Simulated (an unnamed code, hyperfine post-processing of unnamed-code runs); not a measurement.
# From spin density to shift: 19F in HfVF6

A spin-polarised calculation (DFT, PBEsol+U, plane-wave PAW, default files (PAW set soft_2), collinear spin, scalar-relativistic; the unnamed code) with all V moments parallel (S = 1.5 each) puts a spin density ρ↑ − ρ↓ of -0.1093 e/Å³, counted along the moments, at one F nucleus (bonded to 1 V at 2.04 Å). Take g = 2, spin-only moments and Θ = 0 K (a pure Curie law); γ/2π of 19F is 40.0776 MHz/T.

**Task.** Find the contact field, the hyperfine constant and the contact shift at 320 K and 290 K, supposing that the crystal is a paramagnet with these local moments at both.

1. A spin density ρ_s carries a moment density μB ρ_s, and the contact field is B_c = (2μ₀/3) μB ρ_s. For 1 e/Å³ that is 7.769 T, so B_c = -0.8492 T.

2. With H = A S·I summed over the ions, A = γB_c/(2πS) = 40.0776 × −0.8492 / 1.5 = -22.7 MHz.

3. In a field B0 the paramagnet reaches only a fraction of saturation, M/M_sat = g μB (S + 1) B0 / [3 k_B (T − Θ)]. At 320 K this is 3.4985e-03 per tesla, or 4.09 % at 11.7 T.

4. The shift is that fraction of B_c over B0, so B0 drops out: δ = -0.8492 × 3.4985e-03 × 10⁶ = -2970 ppm at 320 K.

5. At 290 K it scales by (320 − Θ)/(290 − Θ) = 1.103, to -3280 ppm.

6. The sign says that the spin at the nucleus is opposite to the V moments. Over this level and the 2 others of the session's ladder with the same moment and an open gap (any hybrids aside), the field runs from -1.10 to -0.135 T. The flip reverses only 6 of the 12 nearest couplings; if all are alike and farther ones are small, Θ would be near -39 K, and at 320 K every shift would be 0.89 times the value at Θ = 0. Orbital and pseudocontact parts are not included.

Wall times in the study that this comes from, which may hold more runs than are used here (unnamed code, HfVF6, 16 atoms), all on 4 threads of Arm Neoverse V2, shared host:

| run | level | k-mesh | cutoff | runs | wall time |
| --- | --- | --- | --- | --- | --- |
| relaxation of atoms and fields at the nuclei | PBEsol+U, spin-polarised | 4×4×4 | 420 eV | 1 | 36 s |
| SCF and fields at the nuclei | PBEsol+U, spin-polarised | 5×5×5 | 420 eV | 2 | 15 to 36 s each |
| SCF and fields at the nuclei | r2SCAN, spin-polarised | 5×5×5 | 500 eV | 1 | 64 s |
| SCF and fields at the nuclei | LDA+U, spin-polarised | 5×5×5 | 420 eV | 1 | 27 s |
| SCF and fields at the nuclei (altered settings) | PBEsol+U, spin-polarised | 5×5×5 | 420 eV | 1 | 2.4 min |

[Hosts, paths, dates, database ids (printed as entryN), source tags and the programs' standing remarks are cut or masked in the printed files.]
